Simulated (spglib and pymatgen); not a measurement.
This cell was written in a non-standard basis with a shifted origin.

```cif
data_Mn4O12Rb12
_chemical_formula_sum 'Mn4 O12 Rb12'
_space_group_name_H-M_alt 'P 1'
_space_group_IT_number 1
_cell_length_a 15.87675
_cell_length_b 13.71855
_cell_length_c 13.79382
_cell_angle_alpha 141.325
_cell_angle_beta 154.327
_cell_angle_gamma 26.270
loop_
_space_group_symop_operation_xyz
  'x, y, z'
loop_
_atom_site_label
_atom_site_type_symbol
_atom_site_fract_x
_atom_site_fract_y
_atom_site_fract_z
_atom_site_occupancy
Mn1 Mn 0.78194 0.26626 0.17811 1
Mn2 Mn 0.78646 0.57858 0.99495 1
Mn3 Mn 0.77488 0.27332 0.67105 1
Mn4 Mn 0.77940 0.58564 0.48789 1
O1 O 0.87756 0.02923 0.15721 1
O2 O 0.68378 0.82267 0.50879 1
O3 O 0.66302 0.44426 0.80615 1
O4 O 0.92414 0.01000 0.67629 1
O5 O 0.04330 0.26266 0.50483 1
O6 O 0.63720 0.84190 0.98971 1
O7 O 0.86874 0.61036 0.72125 1
O8 O 0.93186 0.57459 0.25687 1
O9 O 0.62948 0.27731 0.40913 1
O10 O 0.89832 0.40764 0.85985 1
O11 O 0.69260 0.24154 0.94475 1
O12 O 0.51804 0.58924 0.16117 1
Rb1 Rb 0.12054 0.07799 0.09902 1
Rb2 Rb 0.98902 0.22569 0.61520 1
Rb3 Rb 0.46272 0.21313 0.01123 1
Rb4 Rb 0.09862 0.63877 0.65477 1
Rb5 Rb 0.04472 0.63113 0.09323 1
Rb6 Rb 0.09527 0.77076 0.00393 1
Rb7 Rb 0.07223 0.79380 0.48089 1
Rb8 Rb 0.57232 0.62621 0.05080 1
Rb9 Rb 0.46607 0.08114 0.66207 1
Rb10 Rb 0.44080 0.77391 0.56698 1
Rb11 Rb 0.51662 0.22077 0.57277 1
Rb12 Rb 0.48911 0.05810 0.18511 1
```

### Question
Find the space group, the conventional cell and the occupied Wyckoff positions.

### Answer
Monoclinic, point group 2/m, Pearson symbol mP28; the primitive cell holds 28 atoms. Sites, in one of the equivalent choices of origin:

Space group P2₁/c (No. 14); a = 6.8976 Å, b = 11.8584 Å, c = 7.0461 Å, α = 90.00°, β = 98.41°, γ = 90.00°

```tsv
atom	site	symmetry	x	y	z
Rb	4e	1	0.4919	0.2259	0.4262
Rb	4e	1	0.0308	0.2090	0.0038
Rb	4e	1	0.8406	0.4885	0.1437
Mn	4e	1	0.6584	0.0035	0.1562
O	4e	1	0.2275	0.3842	0.1998
O	4e	1	0.4007	0.0725	0.0908
O	4e	1	0.2002	0.6240	0.2273
```

The structure is the DFT-relaxed one (GGA, GGA+U or r2SCAN) of Materials Project entry mp-553971. Worked out with spglib and pymatgen to 0.01 Å.
